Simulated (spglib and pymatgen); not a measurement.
## GaSb3Pb4O13: a form to analyse

```cif
data_Ga3O39Pb12Sb9
_chemical_formula_sum 'Ga3 Sb9 Pb12 O39'
_space_group_name_H-M_alt 'R3m :H'
_space_group_IT_number 160
_space_group_name_Hall 'R 3 -2"'
_cell_length_a 7.53813
_cell_length_b 7.53813
_cell_length_c 18.21692
_cell_angle_alpha 90.000
_cell_angle_beta 90.000
_cell_angle_gamma 120.000
loop_
_atom_site_label
_atom_site_type_symbol
_atom_site_symmetry_multiplicity
_atom_site_Wyckoff_symbol
_atom_site_fract_x
_atom_site_fract_y
_atom_site_fract_z
_atom_site_occupancy
Ga1 Ga 3 a 0.00000 0.00000 0.49940 1
Sb1 Sb 9 b 0.00083 0.50042 0.00017 1
Pb1 Pb 3 a 0.00000 0.00000 0.99840 1
Pb2 Pb 9 b 0.33797 0.16898 0.16733 1
O1 O 9 b 0.20033 0.40067 0.22677 1
O2 O 9 b 0.40167 0.20083 0.02403 1
O3 O 9 b 0.07053 0.53527 0.10597 1
O4 O 9 b 0.26230 0.13115 0.30990 1
O5 O 3 a 0.00000 0.00000 0.12430 1
```

Q: Compute the powder pattern for Co Kα radiation (λ = 1.79026 Å).

A: Simulated powder pattern, Co Kα, λ = 1.79026 Å (kinematic, ideal powder, no thermal factors, no anomalous dispersion; the 30 strongest lines at most, above 1 %, up to 2θ = 90°):

| 2θ (°) | I/Imax (%) | hkl |
|---|---|---|
| 16.75 | 9.3 | (1 0 -1 1) |
| 32.46 | 5.1 | (1 1 -2 3) |
| 32.68 | 2.6 | (0 1 -1 5) |
| 33.87 | 100 | (2 0 -2 2) |
| 34.29 | 32 | (0006) |
| 39.44 | 50 | (0 2 -2 4) |
| 42.95 | 5.7 | (2 1 -3 1) |
| 43.21 | 1.3 | (2 0 -2 5) |
| 43.47 | 2.8 | (1 0 -1 7) |
| 51.82 | 1.8 | (0 3 -3 3)+(3 0 -3 3) |
| 51.97 | 3.1 | (1 2 -3 5) |
| 56.72 | 28 | (2 2 -4 0) |
| 57.28 | 27 | (2 0 -2 8) |
| 59.58 | 1.2 | (1 3 -4 1) |
| 59.99 | 1.2 | (2 1 -3 7) |
| 60.26 | 1.1 | (1 1 -2 9) |
| 67.73 | 15 | (0 4 -4 2) |
| 67.98 | 29 | (2 2 -4 6) |
| 68.49 | 14 | (0 2 -2 10) |
| 71.27 | 12 | (4 0 -4 4) |
| 72.26 | 3.8 | (0 0 0 12) |
| 80.39 | 1.2 | (4 1 -5 3)+(1 4 -5 3) |
| 84.88 | 9.2 | (0 4 -4 8) |
| 87.19 | 1.1 | (3 2 -5 7) |

Structure: Materials Project mp-1224914, relaxed with DFT. Worked out with spglib and pymatgen to 0.01 Å.
